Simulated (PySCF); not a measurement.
A series of substituents X on one scaffold: SiH2(OH)-X. All species are isolated molecules in the gas phase. One relaxed conformer stands for each flexible species; it need not be the lowest. Strings in code marks are SMILES.

The HOMO from two functionals at the same geometries (PBE0-D4/def2-TZVP), both in PySCF: PBE-D3(BJ)/def2-TZVP and PBE0-D4/def2-TZVP. 

```
species                                                                          PBE-D3(BJ)/def2-TZVP (eV)  PBE0-D4/def2-TZVP (eV)
-------------------------------------------------------------------------------  -------------------------  ----------------------
X = H                                                                                                -7.21                   -8.73
X = isopropyl                                                                                        -6.45                   -7.77
X = chloro (`O[SiH2]Cl` (H–O–Si–Cl torsion 61°))                                                     -7.47                   -8.88
X = amino (`N[SiH2]O`)                                                                               -6.31                   -7.78
X = hydroxymethyl (`OC[SiH2]O`)                                                                      -6.02                   -7.53
X = selanyl (`O[SiH2][SeH]` (H–O–Si–Se torsion 47°, O–Si–Se–H torsion -98°))                         -6.12                   -7.27
X = isocyano (`[C-]#[N+][SiH2]O`)                                                                    -7.33                   -8.98
X = siloxy                                                                                           -7.31                   -8.74
X = cyclopropyl (`O[SiH2]C1CC1` (H–O–Si–C torsion 56°, O–Si–C–C torsion -156°))                      -6.75                   -8.11
X = propynyl (`CC#C[SiH2]O`)                                                                         -6.52                   -7.73
```

Over these rows, drawn at random from the members with no instability flagged (it was tested for open shells, ions and some series alone), PBE minus PBE0-D4: mean +1.40 eV, from +1.15 eV to +1.65 eV.
